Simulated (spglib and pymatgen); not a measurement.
The cell below is in an arbitrary setting: basis, origin, orientation and order of atoms are not standard.

```
CELL_PARAMETERS angstrom
      6.95700    -4.01663    -7.32432
     -6.95700     4.01663     0.00000
     -2.31900     4.01663     7.32432
ATOMIC_POSITIONS crystal
  Bi 0.68062 0.12168 0.31247
  Bi 0.17544 0.28316 0.31247
  Li 0.57709 0.68481 0.31247
  Li 0.27897 0.72003 0.31247
  Li 0.42803 0.20242 0.31247
  Y  0.92803 0.70242 0.31247
```

Problem. Determine the space group and list the independent atoms.

Solution. Trigonal, point group -3m, Pearson symbol hP6; the primitive cell holds 6 atoms. Sites, in one of the equivalent choices of origin:

Space group P-3m1 (No. 164); a = b = 4.638 Å, c = 7.324 Å, α = β = 90.00°, γ = 120.00°

```
atom  site  symmetry       x       y       z
----  ----  --------  ------  ------  ------
Li      2d       3m.  0.6667  0.3333  0.3509
Li      1b      -3m.  0.0000  0.0000  0.5000
Y       1a      -3m.  0.0000  0.0000  0.0000
Bi      2d       3m.  0.3333  0.6667  0.2474
```

The structure is the DFT-relaxed one (GGA, GGA+U or r2SCAN) of Materials Project entry mp-1018782. Analysis: spglib and pymatgen, 0.01 Å.
